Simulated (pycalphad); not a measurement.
Source of the numbers: pycalphad with the COST 507 light-alloy database (1999); pressure 1 atm. The database dates from 1999; later assessments differ in places, in temperatures and in the compounds included.

Molar enthalpy of Sn-41.4Zn (at.%) in equilibrium (SER reference):

```json
[
 {"T (°C)": "627", "H (kJ/mol)": "26.99", "phases": "liquid"},
 {"T (°C)": "597", "H (kJ/mol)": "26.16", "phases": "liquid"},
 {"T (°C)": "567", "H (kJ/mol)": "25.34", "phases": "liquid"},
 {"T (°C)": "537", "H (kJ/mol)": "24.51", "phases": "liquid"},
 {"T (°C)": "507", "H (kJ/mol)": "23.68", "phases": "liquid"},
 {"T (°C)": "477", "H (kJ/mol)": "22.86", "phases": "liquid"},
 {"T (°C)": "447", "H (kJ/mol)": "22.03", "phases": "liquid"},
 {"T (°C)": "417", "H (kJ/mol)": "21.20", "phases": "liquid"},
 {"T (°C)": "387", "H (kJ/mol)": "20.38", "phases": "liquid"},
 {"T (°C)": "357", "H (kJ/mol)": "19.57", "phases": "liquid"},
 {"T (°C)": "327", "H (kJ/mol)": "18.76", "phases": "liquid"},
 {"T (°C)": "317", "H (kJ/mol)": "18.49", "phases": "liquid"},
 {"T (°C)": "297", "H (kJ/mol)": "16.85", "phases": "liquid + hcp (Zn)"},
 {"T (°C)": "267", "H (kJ/mol)": "14.48", "phases": "liquid + hcp (Zn)"},
 {"T (°C)": "237", "H (kJ/mol)": "12.55", "phases": "liquid + hcp (Zn)"},
 {"T (°C)": "207", "H (kJ/mol)": "10.90", "phases": "liquid + hcp (Zn)"},
 {"T (°C)": "197", "H (kJ/mol)": "4.77", "phases": "bct (Sn) + hcp (Zn)"},
 {"T (°C)": "187", "H (kJ/mol)": "4.48", "phases": "bct (Sn) + hcp (Zn)"},
 {"T (°C)": "177", "H (kJ/mol)": "4.19", "phases": "bct (Sn) + hcp (Zn)"},
 {"T (°C)": "147", "H (kJ/mol)": "3.34", "phases": "bct (Sn) + hcp (Zn)"},
 {"T (°C)": "117", "H (kJ/mol)": "2.50", "phases": "bct (Sn) + hcp (Zn)"},
 {"T (°C)": "87", "H (kJ/mol)": "1.67", "phases": "bct (Sn) + hcp (Zn)"},
 {"T (°C)": "57", "H (kJ/mol)": "0.86", "phases": "bct (Sn) + hcp (Zn)"},
 {"T (°C)": "27", "H (kJ/mol)": "0.06", "phases": "bct (Sn) + hcp (Zn)"}
]
```

Cooling from 317 °C to 197 °C, across the freezing range, releases 13.7 kJ/mol, or 142 J/g. The slope is 27 J/(mol K) in the liquid and 29 J/(mol K) just below the solidus, where it includes any heat of precipitation. Liquidus 313 °C, solidus 199 °C. Changes were sought between steps of 10 K, so a narrower field can be missed.
